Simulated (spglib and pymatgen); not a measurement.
Space group P6₃/mmc (No. 194); a = 5.376 Å, b = 5.376 Å, c = 23.621 Å, α = 90.00°, β = 90.00°, γ = 120.00°

| atom | site | symmetry | x | y | z |
|---|---|---|---|---|---|
| K | 4f | 3m. | 0.6667 | 0.3333 | 0.1532 |
| Pb | 2c | -6m2 | 0.3333 | 0.6667 | 0.2500 |
| Pb | 4f | 3m. | 0.3333 | 0.6667 | 0.0481 |
| C | 4e | 3m. | 0.0000 | 0.0000 | 0.0652 |
| C | 2b | -6m2 | 0.0000 | 0.0000 | 0.2500 |
| O | 12k | .m. | 0.2800 | 0.1400 | 0.0649 |
| O | 6h | mm2 | 0.2798 | 0.1399 | 0.2500 |
| F | 4f | 3m. | 0.3333 | 0.6667 | 0.1458 |

Task: Which reflections appear in the electron diffraction pattern down [111]?

Result: one of each Friedel pair, out to 0.76 1/Å (kinematic intensities, thin crystal, no double diffraction; above 0.5 % of the strongest):

```tsv
hkl	g (1/Å)	d (Å)	I (%)
1 -1 0	0.215	4.656	26
1 0 -1	0.219	4.568	13
0 1 -1	0.219	4.568	13
1 1 -2	0.382	2.621	1.1
2 -2 0	0.430	2.328	65
3 -2 -1	0.570	1.755	2.9
2 -3 1	0.570	1.755	2.9
3 -3 0	0.644	1.552	100
3 0 -3	0.657	1.523	0.6
0 3 -3	0.657	1.523	0.6
4 -2 -2	0.749	1.335	1.1
2 -4 2	0.749	1.335	1.1
2 2 -4	0.763	1.311	7.4
```

Structure: Materials Project mp-1194624, relaxed with DFT. Analysis: spglib and pymatgen, 0.01 Å.
